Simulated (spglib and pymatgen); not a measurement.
**Er₆Mn₂₃: a form to analyse**

This cell was written in a non-standard basis with a shifted origin.

```cif
data_Er6Mn23
_chemical_formula_sum 'Er6 Mn23'
_space_group_name_H-M_alt 'P 1'
_space_group_IT_number 1
_cell_length_a 8.45101
_cell_length_b 8.45101
_cell_length_c 14.63759
_cell_angle_alpha 54.736
_cell_angle_beta 30.000
_cell_angle_gamma 60.000
loop_
_space_group_symop_operation_xyz
  'x, y, z'
loop_
_atom_site_label
_atom_site_type_symbol
_atom_site_fract_x
_atom_site_fract_y
_atom_site_fract_z
_atom_site_occupancy
Er1 Er 0.90913 0.15708 0.65398 1
Er2 Er 0.31689 0.15708 0.24622 1
Er3 Er 0.72465 0.74932 0.24622 1
Er4 Er 0.72465 0.15708 0.24622 1
Er5 Er 0.31689 0.74932 0.65398 1
Er6 Er 0.90913 0.74932 0.65398 1
Mn1 Mn 0.31689 0.08825 0.07175 1
Mn2 Mn 0.31689 0.77603 0.27293 1
Mn3 Mn 0.81689 0.45320 0.45010 1
Mn4 Mn 0.02557 0.77603 0.27293 1
Mn5 Mn 0.31689 0.95320 0.95010 1
Mn6 Mn 0.31689 0.81815 0.82845 1
Mn7 Mn 0.80349 0.57485 0.58515 1
Mn8 Mn 0.31689 0.45320 0.95010 1
Mn9 Mn 0.81689 0.95320 0.95010 1
Mn10 Mn 0.31689 0.33155 0.82845 1
Mn11 Mn 0.31689 0.45320 0.45010 1
Mn12 Mn 0.80349 0.33155 0.82845 1
Mn13 Mn 0.83029 0.57485 0.07175 1
Mn14 Mn 0.02557 0.13037 0.91859 1
Mn15 Mn 0.81689 0.45320 0.95010 1
Mn16 Mn 0.31689 0.57485 0.07175 1
Mn17 Mn 0.83029 0.33155 0.31505 1
Mn18 Mn 0.31689 0.13037 0.62727 1
Mn19 Mn 0.81689 0.95320 0.45010 1
Mn20 Mn 0.31689 0.42169 0.62727 1
Mn21 Mn 0.60821 0.77603 0.98161 1
Mn22 Mn 0.31689 0.48471 0.27293 1
Mn23 Mn 0.60821 0.13037 0.62727 1
```

Question: Find the space group, the conventional cell and the occupied Wyckoff positions.

Answer: Cubic, point group m-3m, Pearson symbol cF116; the primitive cell holds 29 atoms. Sites, in one of the equivalent choices of origin:

Space group Fm-3m (No. 225); a = b = c = 11.9515 Å, α = β = γ = 90.00°

```csv
atom,site,symmetry,x,y,z
Er,24e,4m.m,0.0000,0.0000,0.2961
Mn,4a,m-3m,0.0000,0.0000,0.0000
Mn,24d,m.mm,0.0000,0.2500,0.2500
Mn,32f,.3m,0.1217,0.1217,0.1217
Mn,32f,.3m,0.3228,0.3228,0.3228
```

Structure: Materials Project mp-1193393, relaxed with DFT. Analysis: spglib and pymatgen, 0.01 Å.
